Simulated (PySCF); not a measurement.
Gas-phase reaction: PH₂ → P + 2 H

Computed with PySCF (xtb for GFN2) and rigid-rotor harmonic-oscillator thermochemistry at 1 bar. † marks an energy on the PBE0/def2-TZVP geometry and frequencies; other levels use their own. MP2 freezes the core. 6-31G* has spherical d functions here. Open shells (unrestricted): PH₂ (multiplicity 2), P (multiplicity 4), H (multiplicity 2). GFN2 has no spin-polarisation term. B3LYP is the form with VWN-RPA correlation. PH₂: computed as isolated molecules; such fragments, hydroxides, amides, oligomers or adducts are transient or little studied in the gas. MP2 isn't extrapolated to the basis-set limit; its ΔH°(298 K) is 529.8 kJ in def2-SVP and 569.8 kJ in def2-TZVPP. The harmonic model lacks anharmonicity and excited electronic states, which grow with temperature; levels with a mode under 35 cm⁻¹ are left out.

ΔH° and ΔS° at 298 K: B3LYP/6-31G* 619 kJ, 180 J/K; GFN2-xTB 798 kJ, 181 J/K; MP2/def2-SVP† 530 kJ, 180 J/K; PBE/def2-SVP 614 kJ, 180 J/K; PBE0/def2-QZVP† 614 kJ, 180 J/K.

Problem. With the heat capacities included, give log10 K (1 bar) at 500, 600, 1000, 1600, 2500 K from B3LYP/6-31G*, GFN2-xTB, MP2/def2-SVP†, PBE/def2-SVP, PBE0/def2-QZVP†.

Solution. 
| T (K) | B3LYP/6-31G* | GFN2-xTB | MP2/def2-SVP† | PBE/def2-SVP | PBE0/def2-QZVP† |
|---|---|---|---|---|---|
| 500 | -55.1 | -73.8 | -45.8 | -54.6 | -54.6 |
| 600 | -44.2 | -59.8 | -36.4 | -43.8 | -43.8 |
| 1000 | -22.3 | -31.6 | -17.6 | -22.0 | -22.0 |
| 1600 | -9.8 | -15.6 | -6.9 | -9.7 | -9.6 |
| 2500 | -2.2 | -5.9 | -0.3 | -2.1 | -2.1 |
